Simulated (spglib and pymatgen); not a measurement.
## Sr$_{2}$YbTaO$_{6}$ structure problem

Space group P2₁/c (No. 14); a = 5.8468 Å, b = 5.9630 Å, c = 10.1655 Å, α = 90.00°, β = 125.09°, γ = 90.00°

| atom | site | symmetry | x | y | z |
|---|---|---|---|---|---|
| Sr | 4e | 1 | 0.7391 | 0.4568 | 0.2488 |
| Yb | 2b | -1 | 0.5000 | 0.5000 | 0.5000 |
| Ta | 2c | -1 | 0.0000 | 0.0000 | 0.5000 |
| O | 4e | 1 | 0.3165 | 0.6930 | 0.0423 |
| O | 4e | 1 | 0.2367 | 0.2263 | 0.0486 |
| O | 4e | 1 | 0.1448 | 0.5292 | 0.2320 |

Problem. Treat the ions as point charges Sr +2, Yb +3, Ta +5, O -2: what are the Madelung potentials and the lattice sum per formula unit?

Solution. Ewald energy -352.17 eV per Sr2YbTaO6 (-33979 kJ/mol). Potentials: Sr (4e) -19.89 V, Yb (2b) -31.31 V, Ta (2c) -51.50 V, O (4e at 0.317, 0.693, 0.042) 22.80 V, O (4e at 0.237, 0.226, 0.049) 22.66 V, O (4e at 0.145, 0.529, 0.232) 22.87 V (zero of potential: the cell average). This is the point-charge term alone, without repulsion, polarisation or covalency.

Structure: Materials Project mp-1105266, relaxed with DFT. Analysis: spglib and pymatgen, 0.01 Å.
